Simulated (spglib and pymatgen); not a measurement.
This cell was written in a non-standard basis with a shifted origin.

```cif
data_As4Cu2
_chemical_formula_sum 'As4 Cu2'
_space_group_name_H-M_alt 'P 1'
_space_group_IT_number 1
_cell_length_a 7.65677
_cell_length_b 7.08002
_cell_length_c 8.55711
_cell_angle_alpha 34.169
_cell_angle_beta 100.937
_cell_angle_gamma 130.949
loop_
_space_group_symop_operation_xyz
  'x, y, z'
loop_
_atom_site_label
_atom_site_type_symbol
_atom_site_fract_x
_atom_site_fract_y
_atom_site_fract_z
_atom_site_occupancy
As1 As 0.60275 0.45800 0.32077 1
As2 As 0.60275 0.86994 0.40883 1
As3 As 0.35199 0.61918 0.15959 1
As4 As 0.35199 0.20724 0.07153 1
Cu1 Cu 0.97737 0.03859 0.74018 1
Cu2 Cu 0.97737 0.03859 0.24018 1
```

Problem. Find the space group, the conventional cell and the occupied Wyckoff positions.

Solution. Orthorhombic, point group mmm, Pearson symbol oP6; the primitive cell holds 6 atoms. Sites, in one of the equivalent choices of origin:

Space group Pnnm (No. 58); a = 4.8060 Å, b = 5.9606 Å, c = 3.8207 Å, α = 90.00°, β = 90.00°, γ = 90.00°

| atom | site | symmetry | x | y | z |
|---|---|---|---|---|---|
| Cu | 2a | ..2/m | 0.0000 | 0.0000 | 0.0000 |
| As | 4g | ..m | 0.2060 | 0.3746 | 0.0000 |

Structure: Materials Project mp-21859, relaxed with DFT. Analysis: spglib and pymatgen, 0.01 Å.
